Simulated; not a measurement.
Output of an unnamed-code run (abridged):

```
WARN basis.ecutwfc = 420 eV, the default
WARN dft: RAYON_NUM_THREADS=1 ignored (pool sized by the plan → 1); use --threads N
Pseudopotentials: kind: paw
Pseudopotential: Hg, paw, valence charge 20
Crystal: 3 atoms, lattice volume = 82.437 Å³
Basis set: ecut = 420 eV, 1601 PW (Γ)
Bands: 36, of which v1, the nominal top of the filled ones, is band 30 counted from 1 (29 counted from 0)
Symmetry: 1 space group operations
Space group: P1 (ITA 1), of the structure as read, at distance tolerance 4.4e-5 Å
k-points: 88 of 175 (time reversal used)
PAW frozen core: Hg, regenerated for the run's functional, and the local potential with it
Initial density: superposition of atomic densities (chi_scale 0.1, normalization cell)
Initial wavefunctions: pseudopotential atomic-orbital guess
Eigensolver: davidson
Functional: x = slater, c = lda
SCF iter   1: F=—  HF=-40571.920584 eV  |F-HF|=—  |Δ(HF+E_count)|=         —  Δρ=1.90e-2  dr2=4.37e-1  ethr=3.10e-3  ⟨swp⟩=6.0  Hψ=11266  notcnv=0  defer=6
all-band conjugate gradients solve this SCF's bands
preconditioner: auto → Kerker (q_TF=auto, 2.588 Å⁻¹)
SCF iter   2: F=—  HF=-40571.820977 eV  |F-HF|=—  |Δ(HF+E_count)|=   9.96e-2  Δρ=9.97e-3  dr2=1.26e-1  ethr=7.28e-4  ⟨swp⟩=2.0  Hψ=4127  notcnv=0  defer=34
SCF iter   3: F=—  HF=-40571.779169 eV  |F-HF|=—  |Δ(HF+E_count)|=   4.18e-2  Δρ=2.52e-3  dr2=5.01e-3  ethr=2.10e-4  ⟨swp⟩=2.1  Hψ=4564  notcnv=0  defer=34
SCF iter   4: F=—  HF=-40571.779249 eV  |F-HF|=—  |Δ(HF+E_count)|=   7.97e-5  Δρ=5.31e-4  dr2=3.40e-4  ethr=8.36e-6  ⟨swp⟩=2.1  Hψ=4635  notcnv=0  defer=36
SCF iter   5: F=—  HF=-40571.779245 eV  |F-HF|=—  |Δ(HF+E_count)|=   3.56e-6  Δρ=1.52e-4  dr2=4.01e-5  ethr=5.66e-7  ⟨swp⟩=1.4  Hψ=3201  notcnv=0  defer=36
SCF iter   6: F=—  HF=-40571.779243 eV  |F-HF|=—  |Δ(HF+E_count)|=   2.45e-6  Δρ=4.82e-5  dr2=3.24e-6  ethr=6.68e-8  ⟨swp⟩=2.6  Hψ=4704  notcnv=0  defer=41
SCF iter   7: F=—  HF=-40571.779242 eV  |F-HF|=—  |Δ(HF+E_count)|=   5.79e-7  Δρ=1.47e-5  dr2=2.74e-7  ethr=5.39e-9  ⟨swp⟩=2.1  Hψ=4805  notcnv=0  defer=41
SCF iter   8: F=-40571.779242 eV  HF=-40571.779242 eV  |F-HF|=1.49e-8  |Δ(HF+E_count)|=   3.13e-8  Δρ=5.67e-6  dr2=3.31e-8  ethr=1.67e-10  ⟨swp⟩=7.6  Hψ=12731  notcnv=0
SCF 1 converged in 8 iterations: F = -40571.779242 eV  dr2 = 3.31e-8
SCF converged after 8 iterations
Free energy (F): -40571.779242 eV
Harris-Foulkes:  -40571.779242 eV  (|F-HF|=1.49e-8)
Internal energy: -40571.764160 eV  (E = F + TS)
E sigma→0 (E₀):  -40571.771701 eV
Entropy (-TS):   -0.015082 eV (-5.027 meV/atom)
Fermi energy:    11.444129 eV
--- Per-component energies (eV) ---
  E_band       = -1332.538831
  E_kinetic    = 1727.001400
  E_local      = -8227.577559  (includes V_loc(G=0)·N_el)
  E_nonlocal   = 273.306067
  E_hartree    = 3515.679918
  E_xc         = -624.998406
  E_vxc        = -745.444044  (∫ρ·V_xc dr)
  E_paw        = -29004.453335  (= ΣΔE_a)
  E_vpaw       = -1391.193614  (= ΣTr[D̂ρ^β])
  E_aug_tail   = 0.001196  (compensation charges beyond the density's cutoff)
  E_ewald      = -8232.451876
  E_core_change = 1.728435  (= ΣΔE_core)
  E_smearing   = -0.015082  (= −TS)
  E_closure    = 0.000000  (closes the sum)
  Σ components = -40571.779242   (vs F -40571.779242, Δ=0.00e0)
--- Forces (eV/Å), atoms counted from 1 ---
  atom   1  Hg     0.22561384     0.08249672    -0.00311419
  atom   2  Hg    -0.18638738    -0.11064155    -0.00610893
  atom   3  Hg    -0.03922593     0.02814344     0.00922325
  max |Σ_I F_I| component: 1.39e-6 eV/Å
--- Stress (GPa, compression-positive) ---
       -3.885978       0.433878       0.007761
        0.433878      -4.338780      -0.020154
        0.007761      -0.020154      -4.671008
  P = ⅓ Tr σ = -4.2986 GPa (-42.986 kbar)
  The stress holds the Pulay correction. Without it, at fixed plane waves, as pw.x and ABINIT print it: P = -4.3361 GPa
--- Band table (eV; the first three rows and the last of 88) ---
  k-point 0: bands = ["-103.1484", "-103.1382", "-102.9502", "-51.3560", "-51.3337", "-51.3281", "-51.3228", "-51.3178", "-51.3157", "-51.1430", "-51.1355", "-51.1327", "3.5678", "4.2562", "4.6517", "4.7911", "5.0097", "5.1114", "5.1283", "5.2684", [...]
  k-point 1: bands = ["-103.1483", "-103.1381", "-102.9501", "-51.3557", "-51.3334", "-51.3321", "-51.3225", "-51.3218", "-51.3154", "-51.1428", "-51.1395", "-51.1324", "3.8761", "4.4934", "4.8968", "4.9313", "5.0188", "5.0501", "5.0854", "5.1237", [...]
  k-point 2: bands = ["-103.1481", "-103.1379", "-102.9499", "-51.3550", "-51.3413", "-51.3327", "-51.3308", "-51.3219", "-51.3147", "-51.1486", "-51.1421", "-51.1318", "4.3819", "4.6694", "4.7890", "4.8338", "4.9481", "5.0685", "5.1991", "5.2213", [...]
  k-point 87: bands = ["-103.1483", "-103.1381", "-102.9501", "-51.3538", "-51.3339", "-51.3320", "-51.3243", "-51.3219", "-51.3150", "-51.1428", "-51.1395", "-51.1325", "4.3951", "4.5415", "4.6281", "4.7941", "4.8187", "5.0233", "5.1393", "5.2393", [...]
```

The structure:

```
CELL_PARAMETERS angstrom
      5.46670     0.00000     0.00000
     -2.73335     4.73430     0.00000
      0.00000     0.00000     3.18522
ATOMIC_POSITIONS crystal
  Hg 0.30303 0.65895 0.48289
  Hg 0.67809 0.34067 0.49745
  Hg 0.01889 0.00038 0.01966
```

Q: Reconstruct the input of this run.

A: Other spellings and defaults could give the same log, and not every line can be read from it. The input that was run (DFT, LDA (PW92), plane waves, PAW files made with PBE):

Input for the unnamed code:
```yaml
crystal:
  lattice:
    - [5.46670000, 0.00000000, 0.00000000]
    - [-2.73335000, 4.73430100, 0.00000000]
    - [0.00000000, 0.00000000, 3.18522000]
  atoms:
    - { symbol: Hg, position: [0.30302700, 0.65895200, 0.48288800] }
    - { symbol: Hg, position: [0.67808500, 0.34067300, 0.49745200] }
    - { symbol: Hg, position: [0.01888800, 0.00037500, 0.01965900] }
kpoints:
  mp_grid:
    grid: [5, 5, 7]
hamiltonian:
  xc: lda
  pseudopotentials:
    paw: { folder: ./paw }
    kind: paw
scf:
  occupations:
    method: fermi_dirac
    width: 0.0073 Ry
output:
  forces: true
  eigenvalues: true
  stress: true
```

The starting cell comes from a database of computed structures (which also holds hypothetical and non-ambient phases and stackings), without a prior relaxation at this level. Its atoms were displaced at random from the sites of space group no. 191. Spin-orbit coupling is off. With a pressure of about -4 GPa the cell is away from its equilibrium volume at this level. The unnamed code's pressure includes its estimate of the finite-basis (Pulay) stress.

The unnamed code is a first-principles code.
